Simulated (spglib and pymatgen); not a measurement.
Consider the following.

```yaml
crystal:
  lattice:
    - [3.24091, 0.00000, 0.00000]
    - [-1.62045, 2.80671, 0.00000]
    - [0.00000, 0.00000, 10.17230]
  atoms:
    - { symbol: Sc, position: [0.66667, 0.33333, 0.80386] }
    - { symbol: Sc, position: [0.33333, 0.66667, 0.30386] }
    - { symbol: Al, position: [0.00000, 0.00000, 0.52044] }
    - { symbol: Al, position: [0.00000, 0.00000, 0.02044] }
    - { symbol: C, position: [0.33333, 0.66667, 0.94225] }
    - { symbol: C, position: [0.66667, 0.33333, 0.44225] }
    - { symbol: O, position: [0.00000, 0.00000, 0.69676] }
    - { symbol: O, position: [0.00000, 0.00000, 0.19676] }
```

**Question.** Find the space group, the conventional cell and the occupied Wyckoff positions.

**Answer.** Hexagonal, point group 6mm, Pearson symbol hP8; the primitive cell holds 8 atoms. Sites, in one of the equivalent choices of origin:

Space group P6₃mc (No. 186); a = b = 3.2409 Å, c = 10.1723 Å, α = β = 90.00°, γ = 120.00°

| atom | site | symmetry | x | y | z |
|---|---|---|---|---|---|
| Sc | 2b | 3m. | 0.3333 | 0.6667 | 0.3039 |
| Al | 2a | 3m. | 0.0000 | 0.0000 | 0.0204 |
| C | 2b | 3m. | 0.6667 | 0.3333 | 0.4423 |
| O | 2a | 3m. | 0.0000 | 0.0000 | 0.1968 |

Coordinates from mp-1080747 of the Materials Project (computed, not measured). (spglib and pymatgen; tolerance 0.01 Å.)
